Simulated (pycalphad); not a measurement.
An equivalent pycalphad script:

```python
from pycalphad import Database, equilibrium, calculate, variables as v
import numpy as np
db = Database('COST507.tdb')
comps = ['ZN', 'CU', 'VA']
phases = ['BCC_B2', 'CUZN_GAMMA', 'FCC_A1', 'HCP_A3', 'HCP_ZN', 'LIQUID']
eq = equilibrium(db, comps, phases, {v.X('CU'): 0.0061, v.T: np.arange(850, 299, -25), v.P: 101325, v.N: 1}, output=['HM', 'SM'])
```

All values are pycalphad results on the COST 507 light-alloy database (1999) (1 atm), not direct measurements. These are 1990s assessments: newer ones move some temperatures and phases. Amounts are mole fractions of atoms. Diffusion is slow at the low end, where real alloys seldom reach equilibrium.

Results at three of the temperatures:

```
T = 825.00 K, P = 101325 Pa, N = 1 mol of atoms
G = -44462 J/mol, H = 22069 J/mol, S = 80.64 J/(mol K)  (SER reference)
chemical potentials (J/mol): Zn -44187, Cu -89338
phase             fraction      x(Zn)      x(Cu)
LIQUID              1.0000     0.9939     0.0061
```

```
T = 575.00 K, P = 101325 Pa, N = 1 mol of atoms
G = -26839 J/mol, H = 7304 J/mol, S = 59.38 J/(mol K)  (SER reference)
chemical potentials (J/mol): Zn -26601, Cu -65650
phase             fraction      x(Zn)      x(Cu)
HCP_ZN              1.0000     0.9939     0.0061
```

```
T = 550.00 K, P = 101325 Pa, N = 1 mol of atoms
G = -25370 J/mol, H = 6603 J/mol, S = 58.13 J/(mol K)  (SER reference)
chemical potentials (J/mol): Zn -25139, Cu -63095
phase             fraction      x(Zn)      x(Cu)
HCP_ZN              1.0000     0.9939     0.0061
```

Changes of the phase set, refined by bisection:

```tsv
T (°C)	phases above	phases below
420.3	LIQUID	HCP_ZN + LIQUID
420.2	HCP_ZN + LIQUID	HCP_ZN
198.3	HCP_ZN	HCP_A3 + HCP_ZN
```

HCP_A3 is hcp; HCP_ZN is hcp (Zn). In Cu-Zn the hcp model also describes the ε phase near CuZn₄.
